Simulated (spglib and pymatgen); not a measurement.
# K3ZnH5: a form to analyse

```
CELL_PARAMETERS angstrom
     -3.73373     3.73373     5.55603
      3.73373    -3.73373     5.55603
      3.73373     3.73373    -5.55603
ATOMIC_POSITIONS crystal
  K  0.17971 0.67971 0.85942
  K  0.82029 0.32029 0.14058
  K  0.67971 0.82029 0.50000
  K  0.32029 0.17971 0.50000
  K  0.25000 0.25000 0.00000
  K  0.75000 0.75000 0.00000
  Zn 0.25000 0.75000 0.50000
  Zn 0.75000 0.25000 0.50000
  H  0.46309 0.96309 0.74982
  H  0.53691 0.03691 0.25018
  H  0.96309 0.21327 0.50000
  H  0.03691 0.78673 0.50000
  H  0.21327 0.71327 0.25018
  H  0.78673 0.28673 0.74982
  H  0.71327 0.46309 0.50000
  H  0.28673 0.53691 0.50000
  H  0.50000 0.50000 0.00000
  H  0.00000 0.00000 0.00000
```

Problem. Give it as an XYZ file.

Solution. 
```xyz
18
Lattice="-3.7337 3.7337 5.5560 3.7337 -3.7337 5.5560 3.7337 3.7337 -5.5560" Properties=species:S:1:pos:R:3 pbc="T T T"
K      5.0757     1.3420     0.0000
K     -1.3420     2.3917     5.5560
K      2.3917     1.3420     5.5560
K      1.3420     2.3917     0.0000
K      0.0000     0.0000     2.7780
K      0.0000     0.0000     8.3341
Zn     3.7337     0.0000     2.7780
Zn     0.0000     3.7337     2.7780
H      4.6665     0.9328     3.7579
H     -0.9328     2.8010     1.7982
H     -0.9328     4.6665     3.7579
H      4.6665    -0.9328     1.7982
H      2.8010    -0.9328     3.7579
H      0.9328     4.6665     1.7982
H      0.9328     2.8010     3.7579
H      2.8010     0.9328     1.7982
H      0.0000     0.0000     5.5560
H      0.0000     0.0000     0.0000
```

The structure is the DFT-relaxed one (GGA, GGA+U or r2SCAN) of Materials Project entry mp-643270. Worked out with spglib and pymatgen to 0.01 Å.
